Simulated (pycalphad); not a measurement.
All values are pycalphad results on the COST 507 light-alloy database (1999) (1 atm), not direct measurements. These are 1990s assessments: newer ones move some temperatures and phases.

Molar enthalpy of Sn-10.07Al (wt.%) in equilibrium (SER reference):

```
T (K)  H (kJ/mol)           phases
-----  ----------  ---------------
1600        49.49           LIQUID
1525        47.27           LIQUID
1450        45.05           LIQUID
1375        42.84           LIQUID
1300        40.62           LIQUID
1225        38.41           LIQUID
1150        36.19           LIQUID
1075        33.98           LIQUID
1000        31.76           LIQUID
925         29.55           LIQUID
850         27.35           LIQUID
825         26.62           LIQUID
800         25.89           LIQUID
775         23.62  LIQUID + FCC_A1
700         18.73  LIQUID + FCC_A1
625         15.22  LIQUID + FCC_A1
550         12.35  LIQUID + FCC_A1
500          5.77  BCT_A5 + FCC_A1
475          5.00  BCT_A5 + FCC_A1
400          2.78  BCT_A5 + FCC_A1
```

Cooling from 800 K to 500 K, across the freezing range, releases 20.1 kJ/mol, or 228 J/g. The slope is 29 J/(mol K) in the liquid and 31 J/(mol K) just below the solidus, where it includes any heat of precipitation. Liquidus 799 K, solidus 502 K. Changes were sought between steps of 25 K, so a narrower field can be missed.

FCC_A1 is fcc; BCT_A5 is bct (Sn).
